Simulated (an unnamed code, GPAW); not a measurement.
# 1,4-dicyanobenzene between two Pd chains: relaxation, then transmission at several levels, part 2 of 3

Wanted: T(E) of 1,4-dicyanobenzene between two Pd chains at a relaxed geometry in two programs, beside the unrelaxed structure.

GPAW 26.7.0 and the unnamed code; unnamed-code plane waves; relaxation of the junction with the lead ends held; PAW set soft_1 (the session's first sound run).

So far. Step 2 (Relaxing the atoms): The relaxation lowered the energy of the cell by 0.608 eV.

## Step 3: Plane-wave reference (PBE)

A plane-wave run comes first: its basis does not favour the atoms, so it serves as the reference for the orbital bases.

This step: unnamed-code plane waves; Landauer transmission by layers, zero bias; PAW set soft_1 (unnamed code).

input.yaml reads:

```yaml
crystal:
  lattice:
    - [10.8181116348, 0.0, 0.0]
    - [0.0, 9.0, 0.0]
    - [0.0, 0.0, 49.5738968966]
  atoms:
    - { symbol: Pd, position: [0.5, 0.5, 0.0252148828] }
    - { symbol: Pd, position: [0.5, 0.5, 0.0756446484] }
    - { symbol: Pd, position: [0.5, 0.5, 0.126074414] }
    - { symbol: Pd, position: [0.5, 0.5, 0.1765041796] }
    - { symbol: Pd, position: [0.5, 0.5, 0.2269339452] }
    - { symbol: Pd, position: [0.5, 0.5, 0.2773637108] }
    - { symbol: Pd, position: [0.5462179001, 0.5033949645, 0.327491003] }
    - { symbol: Pd, position: [0.4887609792, 0.4994873111, 0.3782717868] }
    - { symbol: "N", position: [0.4954622489, 0.4998228696, 0.4188402521] }
    - { symbol: C, position: [0.4968053805, 0.5003922554, 0.4425464082] }
    - { symbol: C, position: [0.4984410522, 0.5002857746, 0.4713283606] }
    - { symbol: H, position: [0.6983312337, 0.5045717722, 0.4746787269] }
    - { symbol: H, position: [0.2989379404, 0.4963949083, 0.4756558311] }
    - { symbol: C, position: [0.3869617442, 0.4981598787, 0.4863110489] }
    - { symbol: C, position: [0.6114030585, 0.5026779378, 0.4857569506] }
    - { symbol: C, position: [0.3883905752, 0.4980876439, 0.5143230011] }
    - { symbol: C, position: [0.6128179405, 0.5026236299, 0.5137684026] }
    - { symbol: H, position: [0.3014716111, 0.4962398999, 0.5254075861] }
    - { symbol: H, position: [0.7008521296, 0.5044075625, 0.5244305487] }
    - { symbol: C, position: [0.5013480703, 0.5002799693, 0.5287514378] }
    - { symbol: C, position: [0.5030792589, 0.5004223001, 0.5575305452] }
    - { symbol: "N", position: [0.5052550564, 0.5010302194, 0.581231485] }
    - { symbol: Pd, position: [0.5118219148, 0.5023963552, 0.621798192] }
    - { symbol: Pd, position: [0.4536809417, 0.4906983767, 0.672529087] }
    - { symbol: Pd, position: [0.5, 0.5, 0.7226362892] }
    - { symbol: Pd, position: [0.5, 0.5, 0.7730660548] }
    - { symbol: Pd, position: [0.5, 0.5, 0.8234958204] }
    - { symbol: Pd, position: [0.5, 0.5, 0.873925586] }
    - { symbol: Pd, position: [0.5, 0.5, 0.9243553516] }
    - { symbol: Pd, position: [0.5, 0.5, 0.9747851172] }
kpoints:
  mp_grid: { grid: [1, 1, 2] }
hamiltonian:
  xc: pbe
  pseudopotentials: { kind: paw, paw: { folder: soft_1 } }
scf:
  occupations: { method: fermi_dirac, width: 0.1 }
output:
  transmission:
    leads: [[0, 1]]
    e_range: [-2, 2]
    de: 0.025
    kmesh: [1, 1]
    reduced_basis: true
  write_potential: true
  write_density: true
  volumetric_format: npy
```

On the command line:

```
dft run input.yaml --threads 4 --pin off --max-ram 8192MiB --backend cpu --events-out ev --progress --plain --runs-dir out
```

Numbers of over 12 decimals in the logs are rounded to 6 here.

The log of the run:

```text
[...]
Crystal: 30 atoms, lattice volume = 4826.664 Å³
Basis set: ecut = 420 eV, 94147 PW (Γ)
Bands: 201, of which v1, the nominal top of the filled ones, is band 167 counted from 1 (166 counted from 0)
Symmetry: 1 space group operations
[...]
k-points: 2
[...]
SCF iter   1: F=—  HF=-114403.456394 eV  |F-HF|=—  |Δ(HF+E_count)|=         —  Δρ=5.92e-2  dr2=6.31e2  ethr=3.10e-3  ⟨swp⟩=12.5  Hψ=2188  notcnv=0
[...]
SCF iter  18: F=-114364.445360 eV  HF=-114364.445360 eV  |F-HF|=9.94e-9  |Δ(HF+E_count)|=   8.16e-9  Δρ=8.48e-7  dr2=5.71e-8  ethr=2.99e-11  ⟨swp⟩=29.0  Hψ=1686  notcnv=0
[...]
SCF 1 converged in 18 iterations: F = -114364.445360 eV  dr2 = 5.71e-8
[...]
transmission: 8 of 78 steps passed
transmission: 16 of 78 steps passed
[...]
transmission: 78 of 78 steps passed
WARN: The output density's exchange-correlation potential varies sharply where the density is thin. Do not read a vacuum level from v_tot or v_xc, or from such a field of the output density. On a cell that repeats whose density bears no net charge and no dipole along the vacuum's axis use v_es (v_loc + v_h of the components); under efield.dipole_correction with no amplitude use v_es + v_field, which holds any externa [...]
SCF converged after 18 iterations
Free energy (F): -114364.445360 eV
[...]
Internal energy: -114362.799349 eV  (E = F + TS)
E sigma→0 (E₀):  -114363.622355 eV
Entropy (-TS):   -1.646011 eV (-54.867 meV/atom)
Fermi energy:    -3.568344 eV
[...]
--- Band table (eV) ---
  k-point 0: bands = [... 163 lower, -3.7023, -3.6531, -3.6183, -3.5838, -3.5660, -3.5231, -3.4650, -3.4637, ... 30 higher]
  k-point 1: bands = [... 163 lower, -3.7023, -3.6542, -3.6183, -3.5663, -3.5656, -3.5225, -3.4693, -3.4650, ... 30 higher]
--- Transmission ---
  basis      : 855 plane waves across, 78 finite elements along
  points     : 1, standing for a mesh of 1 x 1
  filling    : by the input's occupations and mesh, since the crystals that have channels conduct as metals do. If one of these is a semiconductor, that mesh has misplaced its level
  energies   : 161 from -2.000000 to 2.000000 eV about the Fermi level, 0.025000 eV apart; the leads are filled to 0.000000 eV, and channels, transmission and decay are at 0.000000 eV
  crystal 0  : Pd1, at the sites [0, 1], period 2.5000 Å, over 30.00 Å; its Hamiltonian steps by up to 1.9 meV
    offset         : up to 0.0000 Å between an atom of the period and one for which it stands
    filled         : 10.8 meV under the level at which it is neutral
    channels       : 4.000000e0 a spin
    conductance    : 3.1741e14 S/m² at 300 K; may be off by some 0.0 % by where its bands' edges are placed, 0.1 % from the distance to neutral
  junction   : crystal 0 to crystal 0, 0.70 to 47.77 Å
    transmission   : 4.389296e-2 a spin
    conductance    : 3.3949e12 S/m² at 300 K (3.3955e12 on every other energy)
    error estimate : 0.0 % from the energy spacing and 0.1 % from band edges of the leads and from resonances (wavevectors taken as independent; lower de), 2.2 % from the steps of its leads' Hamiltonians or their offsets (lay more layers), 6.3 % from the distance to neutral
    resistance     : 2.9141e-1 Ω µm² beyond half of each lead's own
```

It took 86 min on 4 threads of Arm Neoverse V1, shared host; peak memory 6.9 GiB.

This step gave:

```
free energy                                             : -114364.4454 eV
lead level                                              : 0 eV from the Fermi level
transmission at the Fermi level (one spin)              : 0.04389
open channels of the lead at the Fermi level (one spin) : 4
step of the potential along the lead                    : 1.9 meV
offset of the lead                                      : 0 Å
filling of the lead less its bulk value, in size        : 10.8 meV
conductance                                             : 0.04266 G₀
```

One spin. Transmission, zone mean against energy, zero at the Fermi level:

| energy (eV) | transmission, zone mean |
| --- | --- |
| -2.000 | 0.0214 |
| -1.900 | 0.0489 |
| -1.800 | 0.0798 |
| -1.700 | 0.0991 |
| -1.600 | 0.111 |
| -1.500 | 0.126 |
| -1.400 | 0.147 |
| -1.300 | 0.168 |
| -1.200 | 0.169 |
| -1.175 | 0.189 |
| -1.100 | 0.172 |
| -1.000 | 0.110 |
| -0.900 | 0.0933 |
| -0.800 | 0.207 |
| -0.700 | 0.205 |
| -0.600 | 0.0734 |
| -0.550 | 0.983 |
| -0.500 | 0.480 |
| -0.400 | 0.148 |
| -0.300 | 0.0960 |
| -0.200 | 0.0760 |
| -0.100 | 0.0625 |
| 0.000 | 0.0439 |
| 0.100 | 0.0140 |
| 0.200 | 8.0e-7 |
| 0.300 | 1.1e-6 |
| 0.400 | 1.4e-6 |
| 0.500 | 1.5e-6 |
| 0.600 | 1.5e-6 |
| 0.700 | 8.9e-7 |
| 0.800 | 2.4e-4 |
| 0.900 | 9.3e-6 |
| 1.000 | 7.5e-6 |
| 1.100 | 7.7e-6 |
| 1.200 | 8.4e-6 |
| 1.300 | 9.5e-6 |
| 1.400 | 1.1e-5 |
| 1.500 | 1.3e-5 |
| 1.600 | 1.5e-5 |
| 1.700 | 1.8e-5 |
| 1.800 | 2.3e-5 |
| 1.900 | 2.8e-5 |
| 2.000 | 3.6e-5 |

One spin. Open channels, zone mean against energy, zero at the Fermi level:

| energy (eV) | open channels, zone mean |
| --- | --- |
| -2.000 | 3 |
| -1.900 | 3 |
| -1.800 | 3 |
| -1.700 | 3 |
| -1.600 | 3 |
| -1.500 | 3 |
| -1.400 | 3 |
| -1.300 | 3 |
| -1.200 | 3 |
| -1.100 | 5 |
| -1.000 | 5 |
| -0.900 | 5 |
| -0.800 | 5 |
| -0.700 | 5 |
| -0.600 | 5 |
| -0.500 | 4 |
| -0.400 | 4 |
| -0.300 | 4 |
| -0.200 | 4 |
| -0.100 | 4 |
| 0.000 | 4 |
| 0.100 | 4 |
| 0.200 | 1 |
| 0.300 | 1 |
| 0.400 | 1 |
| 0.500 | 1 |
| 0.600 | 1 |
| 0.700 | 1 |
| 0.800 | 1 |
| 0.900 | 1 |
| 1.000 | 1 |
| 1.100 | 1 |
| 1.200 | 1 |
| 1.300 | 1 |
| 1.400 | 1 |
| 1.500 | 1 |
| 1.600 | 1 |
| 1.700 | 1 |
| 1.800 | 1 |
| 1.900 | 1 |
| 2.000 | 1 |

Crystal 0, spin -, k parallel (0, 0); distinct values, listed up to 1.5 1/Å. Table of Im kz of the slowest decaying states by energy, zero at the Fermi level:

| energy (eV) | decay 1 (Å⁻¹) | decay 2 (Å⁻¹) | decay 3 (Å⁻¹) | decay 4 (Å⁻¹) |
| --- | --- | --- | --- | --- |
| -2.0000 | 0.729 | 0.818 | 0.819 | 1.32 |
| -1.7500 | 0.666 | 0.702 | 0.703 | 1.30 |
| -1.5000 | 0.542 | 0.542 | 0.596 | 1.28 |
| -1.2500 | 0.242 | 0.243 | 0.515 | 1.25 |
| -1.0000 | 0.419 | 1.23 | 1.26 | 1.26 |
| -0.7500 | 0.291 | 1.20 | 1.23 | 1.23 |
| -0.5000 | 0.266 | 0.266 | 1.17 | 1.21 |
| -0.2500 | 0.519 | 1.15 | 1.18 | 1.18 |
| 0.0000 | 0.656 | 1.12 | 1.15 | 1.16 |
| 0.2500 | 0.118 | 0.118 | 0.143 | 0.751 |
| 0.5000 | 0.205 | 0.205 | 0.266 | 0.825 |
| 0.7500 | 0.255 | 0.255 | 0.348 | 0.883 |
| 1.0000 | 0.288 | 0.289 | 0.411 | 0.932 |
| 1.2500 | 0.310 | 0.311 | 0.464 | 0.974 |
| 1.5000 | 0.323 | 0.324 | 0.509 | 0.952 |
| 1.7500 | 0.328 | 0.330 | 0.548 | 0.924 |
| 2.0000 | 0.324 | 0.327 | 0.582 | 0.887 |

Crystal 0, spin -, k parallel (0, 0). Table of Re kz of states that move upwards by energy, zero at the Fermi level:

| energy (eV) | channel 1 (Å⁻¹) | channel 2 (Å⁻¹) | channel 3 (Å⁻¹) | channel 4 (Å⁻¹) | channel 5 (Å⁻¹) |
| --- | --- | --- | --- | --- | --- |
| -2.0000 | -0.781 | -0.780 | 0.603 | - | - |
| -1.7500 | -0.694 | -0.694 | 0.646 | - | - |
| -1.5000 | -0.616 | -0.615 | 0.689 | - | - |
| -1.2500 | -0.542 | -0.541 | 0.735 | - | - |
| -1.0000 | -0.470 | -0.470 | 0.486 | 0.486 | 0.783 |
| -0.7500 | -0.399 | -0.398 | 0.818 | 0.819 | 0.837 |
| -0.5000 | -0.325 | -0.324 | 0.0743 | 0.899 | - |
| -0.2500 | -0.244 | -0.243 | 0.307 | 0.975 | - |
| 0.0000 | -0.141 | -0.140 | 0.425 | 1.08 | - |
| 0.2500 | 0.513 | - | - | - | - |
| 0.5000 | 0.584 | - | - | - | - |
| 0.7500 | 0.644 | - | - | - | - |
| 1.0000 | 0.695 | - | - | - | - |
| 1.2500 | 0.740 | - | - | - | - |
| 1.5000 | 0.781 | - | - | - | - |
| 1.7500 | 0.818 | - | - | - | - |
| 2.0000 | 0.853 | - | - | - | - |

The electrostatic potential energy of an electron (with the applied field's), less the Fermi level, planar mean oscillates, so the rows of the table below give means over windows of 2.48 Å about each position, cut where the curve ends. Its first 14 maxima inside the range that stand out by 2 % of the span (Å: eV): 2.5: 5.08, 5.0: 5.08, 7.4: 5.07, 10.1: 5.05, 12.5: 5.02, 15.0: 4.96, 17.5: 4.75, 20.0: 4.53, 21.3: 3.90, 22.6: 3.61, 24.8: 3.24, 27.0: 3.61, 28.2: 3.90, 29.6: 4.53. Its first 14 minima: 1.2: 3.69, 3.7: 3.69, 6.2: 3.69, 8.8: 3.68, 11.3: 3.64, 13.8: 3.62, 16.2: 3.48, 18.7: 3.29, 20.8: 3.73, 22.0: 3.25, 23.8: 1.88, 25.8: 1.88, 27.5: 3.25, 28.8: 3.73.

Electrostatic potential energy of an electron (with the applied field's), less the Fermi level, planar mean against z; means over each step:

| z (Å) | electrostatic potential energy of an electron (with the applied field's), less the Fermi level, planar mean (eV) |
| --- | --- |
| 1.24 | 4.43 |
| 3.72 | 4.43 |
| 6.20 | 4.42 |
| 8.68 | 4.42 |
| 11.16 | 4.38 |
| 13.64 | 4.35 |
| 16.12 | 4.23 |
| 18.60 | 4.03 |
| 21.08 | 3.82 |
| 23.56 | 2.70 |
| 26.04 | 2.70 |
| 28.52 | 3.83 |
| 31.00 | 4.03 |
| 33.48 | 4.23 |
| 35.96 | 4.35 |
| 38.44 | 4.38 |
| 40.92 | 4.42 |
| 43.40 | 4.42 |
| 45.88 | 4.43 |
| 48.36 | 4.38 |

The valence density, planar mean oscillates, so the rows of the table below give means over windows of 2.48 Å about each position, cut where the curve ends. Its first 14 maxima inside the range that stand out by 2 % of the span (Å: e/Å³): 1.2: 0.180, 3.7: 0.180, 6.2: 0.179, 8.8: 0.178, 11.3: 0.179, 13.8: 0.180, 16.2: 0.180, 18.7: 0.180, 20.9: 0.0474, 23.7: 0.100, 25.9: 0.100, 28.6: 0.0474, 30.8: 0.180, 33.3: 0.180. Its first 14 minima: 2.5: 0.0124, 5.0: 0.0124, 7.4: 0.0126, 10.1: 0.0125, 12.5: 0.0123, 15.0: 0.0127, 17.5: 0.0114, 19.8: 0.0152, 22.6: 0.0267, 24.8: 0.0550, 27.0: 0.0267, 29.7: 0.0152, 32.1: 0.0115, 34.6: 0.0127.

Table of valence density, planar mean by z; means over each step:

| z (Å) | valence density, planar mean (e/Å³) |
| --- | --- |
| 1.24 | 0.0744 |
| 3.72 | 0.0744 |
| 6.20 | 0.0744 |
| 8.68 | 0.0745 |
| 11.16 | 0.0744 |
| 13.64 | 0.0746 |
| 16.12 | 0.0746 |
| 18.60 | 0.0744 |
| 21.08 | 0.0349 |
| 23.56 | 0.0611 |
| 26.04 | 0.0609 |
| 28.52 | 0.0348 |
| 31.00 | 0.0744 |
| 33.48 | 0.0746 |
| 35.96 | 0.0746 |
| 38.44 | 0.0744 |
| 40.92 | 0.0745 |
| 43.40 | 0.0744 |
| 45.88 | 0.0744 |
| 48.36 | 0.0788 |

The largest of the program's own error estimates on the conductance is 6.3 %. T at the Fermi level is 0.0439 of 4 open channels a spin.

## Step 4: Double-zeta polarised basis

Localised orbitals split the wire into layers that couple to their neighbours alone, which is what the Green's function method needs; double zeta with polarisation is the usual level for numbers.

This step: GPAW LCAO, PAW setups; Landauer transmission from Green's functions with principal layers (ASE), zero bias (GPAW 26.7.0).

run.py reads:

```python
import json
import numpy as np
from ase import Atoms
from ase.transport.calculators import TransportCalculator
from gpaw import GPAW, FermiDirac
from gpaw.lcao.tools import get_lcao_hamiltonian
from scipy.linalg import eigh

# The junction with lead layers at both ends, along the third cell vector
device = Atoms(
    ['Pd', 'Pd', 'Pd', 'Pd', 'Pd', 'Pd', 'Pd', 'Pd', 'N', 'C', 'C', 'H', 'H', 'C', 'C', 'C', 'C', 'H', 'H', 'C', 'C', 'N', 'Pd', 'Pd', 'Pd', 'Pd', 'Pd', 'Pd', 'Pd', 'Pd'],
    positions=[
        [5.40906, 4.50000, 1.25000],
        [5.40906, 4.50000, 3.75000],
        [5.40906, 4.50000, 6.25000],
        [5.40906, 4.50000, 8.75000],
        [5.40906, 4.50000, 11.25000],
        [5.40906, 4.50000, 13.75000],
        [5.90905, 4.53055, 16.23501],
        [5.28747, 4.49539, 18.75241],
        [5.35997, 4.49841, 20.76354],
        [5.37450, 4.50353, 21.93875],
        [5.39219, 4.50257, 23.36558],
        [7.55463, 4.54115, 23.53167],
        [3.23394, 4.46755, 23.58011],
        [4.18620, 4.48344, 24.10833],
        [6.61423, 4.52410, 24.08086],
        [4.20165, 4.48279, 25.49700],
        [6.62953, 4.52361, 25.46950],
        [3.26135, 4.46616, 26.04650],
        [7.58190, 4.53967, 25.99807],
        [5.42364, 4.50252, 26.21227],
        [5.44237, 4.50380, 27.63896],
        [5.46591, 4.50927, 28.81391],
        [5.53695, 4.52157, 30.82496],
        [4.90797, 4.41629, 33.33989],
        [5.40906, 4.50000, 35.82390],
        [5.40906, 4.50000, 38.32390],
        [5.40906, 4.50000, 40.82390],
        [5.40906, 4.50000, 43.32390],
        [5.40906, 4.50000, 45.82390],
        [5.40906, 4.50000, 48.32390]],
    cell=[[10.81811, 0.0, 0.0], [0.0, 9.0, 0.0], [0.0, 0.0, 49.5739]],
    pbc=True)

# One principal layer of the lead: the first 5 atoms of the device
lead = Atoms(
    ['Pd', 'Pd', 'Pd', 'Pd', 'Pd'],
    positions=[
        [5.40906, 4.50000, 1.25000],
        [5.40906, 4.50000, 3.75000],
        [5.40906, 4.50000, 6.25000],
        [5.40906, 4.50000, 8.75000],
        [5.40906, 4.50000, 11.25000]],
    cell=[[10.81811, 0.0, 0.0], [0.0, 9.0, 0.0], [0.0, 0.0, 12.5]],
    pbc=True)

settings = dict(mode='lcao', basis='dzp', xc='PBE', h=0.18,
                occupations=FermiDirac(0.1), maxiter=250,
                mixer=dict(beta=0.1, nmaxold=8, weight=100.0),
                convergence=dict(density=0.0001))
energies = np.arange(-2, 2 + 1e-9, 0.025)
eta = 0.0001
n1, n2 = 1, 1
# k and -k transmit alike, so half of the mesh across the current serves
mesh = [(i, j) for i in range(n1) for j in range(n2) if (i, j) <= (-i % n1, -j % n2)]
weights = np.array([1 if (i, j) == (-i % n1, -j % n2) else 2 for i, j in mesh]) / (n1 * n2)

# [... helper functions left out ...]
fermi_lead = ground_state(lead, (1, 1, 9), 'lead.txt')
fermi_device = ground_state(device, (1, 1, 2), 'device.txt')
# [... loop over the mesh left out, but for ...]
        # Shift the lead onto the potential of the device's first layer
        shift = ((H[:, 0, 0] - H0[:, 0, 0]) / S0[0, 0]).real.mean()
# [...]
kT = 8.617333e-5 * 300
bias = [0.1, 0.2, 0.5, 1.0, 1.5, 2.0]
# [... integrals and printing left out ...]
```

On the command line:

```
OMP_NUM_THREADS=1 OPENBLAS_NUM_THREADS=1 python run.py
```

The log of the run:

```text
basis functions: device 582, principal layer 135
Fermi level: lead -4.1930 eV, device -3.8778 eV; lead shifted by -0.0009 eV
largest coupling past the next layer 1.07e-04 eV, largest misfit of the first layer 0.063 eV
  E-E_F (eV)   T (one spin)  [channel counts left out]
    -2.000    1.6369e-02
    -1.975    2.1119e-02
    -1.950    2.6836e-02
    -1.925    3.3502e-02
    -1.900    4.0408e-02
    -1.875    4.8482e-02
    -1.850    5.6438e-02
    -1.825    6.4139e-02
    -1.800    7.1297e-02
    -1.775    7.7717e-02
    -1.750    8.3322e-02
    -1.725    8.8140e-02
    -1.700    9.2278e-02
    -1.675    9.5887e-02
    -1.650    9.9137e-02
    -1.625    1.0218e-01
[...]
1.825    1.7785e-05
     1.850    1.8616e-05
     1.875    1.9496e-05
     1.900    2.0430e-05
     1.925    2.1420e-05
     1.950    2.2470e-05
     1.975    2.3585e-05
     2.000    2.4767e-05
conductance at 300 K: 0.034811 G0 a cell; thermopower 47.09 uV/K
current from the zero-bias T(E) at 0.1 V: 0.26674 uA
current from the zero-bias T(E) at 0.2 V: 0.51812 uA
current from the zero-bias T(E) at 0.5 V: 1.2679 uA
current from the zero-bias T(E) at 1.0 V: 5.5564 uA
current from the zero-bias T(E) at 1.5 V: 10.033 uA
current from the zero-bias T(E) at 2.0 V: 12.448 uA
```

This step gave:

| Property | Result |
| --- | --- |
| conductance | 0.03481 G₀ |
| largest coupling past the next principal layer | 1.07e-4 eV |
| largest misfit of the first principal layer | 0.06341 eV |
| shift that aligns the lead | -9.36e-4 eV |
| basis functions of the junction | 582 |
| basis functions of a principal layer | 135 |
| transmission at the Fermi level (one spin) | 0.03601 |

One spin. The transmission, zone mean by energy, zero at the Fermi level:

| energy (eV) | transmission, zone mean |
| --- | --- |
| -2.000 | 0.0164 |
| -1.900 | 0.0404 |
| -1.800 | 0.0713 |
| -1.700 | 0.0923 |
| -1.600 | 0.105 |
| -1.500 | 0.119 |
| -1.400 | 0.138 |
| -1.300 | 0.161 |
| -1.200 | 0.177 |
| -1.175 | 0.178 |
| -1.100 | 0.174 |
| -1.000 | 0.158 |
| -0.900 | 0.106 |
| -0.800 | 0.0994 |
| -0.700 | 0.229 |
| -0.600 | 0.253 |
| -0.500 | 0.159 |
| -0.475 | 0.959 |
| -0.400 | 0.161 |
| -0.300 | 0.0808 |
| -0.200 | 0.0645 |
| -0.100 | 0.0536 |
| 0.000 | 0.0360 |
| 0.100 | 0.00818 |
| 0.200 | 7.4e-7 |
| 0.300 | 1.0e-6 |
| 0.400 | 1.2e-6 |
| 0.500 | 1.3e-6 |
| 0.600 | 1.2e-6 |
| 0.700 | 4.5e-7 |
| 0.800 | 5.6e-5 |
| 0.900 | 7.2e-6 |
| 1.000 | 6.2e-6 |
| 1.100 | 6.4e-6 |
| 1.200 | 7.0e-6 |
| 1.300 | 7.9e-6 |
| 1.400 | 9.0e-6 |
| 1.500 | 1.0e-5 |
| 1.600 | 1.2e-5 |
| 1.700 | 1.4e-5 |
| 1.800 | 1.7e-5 |
| 1.900 | 2.0e-5 |
| 2.000 | 2.5e-5 |

Not self-consistent under bias; the bias window is split evenly. The current through one cell, from the zero-bias transmission by bias:

| bias (V) | current through one cell, from the zero-bias transmission (μA) |
| --- | --- |
| 0.100 | 0.267 |
| 0.200 | 0.518 |
| 0.500 | 1.27 |
| 1.000 | 5.56 |
| 1.500 | 10.0 |
| 2.000 | 12.4 |

Table of transmission of the three most open eigenchannels by energy, zero at the Fermi level:

| energy (eV) | channel 1 | channel 2 | channel 3 |
| --- | --- | --- | --- |
| -2.000 | 0.0164 | 1.3e-5 | 1.2e-6 |
| -1.900 | 0.0404 | 2.7e-5 | 1.5e-6 |
| -1.800 | 0.0712 | 5.9e-5 | 1.5e-6 |
| -1.700 | 0.0922 | 1.3e-4 | 1.4e-6 |
| -1.600 | 0.105 | 2.3e-4 | 1.2e-6 |
| -1.500 | 0.118 | 3.8e-4 | 9.7e-7 |
| -1.400 | 0.137 | 5.6e-4 | 8.6e-7 |
| -1.300 | 0.160 | 7.5e-4 | 7.9e-7 |
| -1.200 | 0.176 | 9.0e-4 | 7.7e-7 |
| -1.100 | 0.173 | 9.2e-4 | 7.6e-7 |
| -1.000 | 0.157 | 8.0e-4 | 8.6e-7 |
| -0.900 | 0.105 | 5.8e-4 | 8.5e-7 |
| -0.800 | 0.0989 | 4.5e-4 | 6.3e-7 |
| -0.700 | 0.229 | 7.0e-4 | 1.4e-6 |
| -0.600 | 0.252 | 0.00124 | 1.6e-6 |
| -0.500 | 0.159 | 6.2e-4 | 3.6e-7 |
| -0.400 | 0.161 | 3.4e-4 | 1.8e-6 |
| -0.300 | 0.0806 | 2.0e-4 | 7.9e-6 |
| -0.200 | 0.0643 | 1.8e-4 | 8.6e-6 |
| -0.100 | 0.0534 | 1.9e-4 | 5.7e-6 |
| 0.000 | 0.0358 | 1.6e-4 | 2.6e-6 |
| 0.100 | 0.00812 | 5.7e-5 | 4.1e-7 |
| 0.200 | 7.4e-7 | 2.0e-12 | 0 |

At the Fermi level T is 0.0360 against 0.0439 in plane waves. Couplings past the next layer reach 1.1e-4 eV, small enough to drop; the matrix elements of the cell's first layer differ from the bulk lead's by up to 0.063 eV. That layer keeps its own values in the calculation, and only beyond it is the lead taken as perfect. The Fermi levels of lead and junction count from different zeros of potential, one for each periodic cell; with both set to zero, the small remaining shift is what aligns them. By hand: G = 0.03481 × 77.48 μS = 2.70 μS, a resistance of 371 kΩ; at 0.1 V a linear junction would pass 0.270 μA, and the integral over the bias window gives 0.267 μA.

[end of part 2 of 3]

[Logs are printed without paths, hosts, clocks, repeated set-up lines and the standing remarks that a program may print on its own settings, such as how far it seeks lower states.]

[Hosts, paths, dates, database ids (printed as entryN), source tags and the programs' standing remarks are cut or masked in the printed files.]
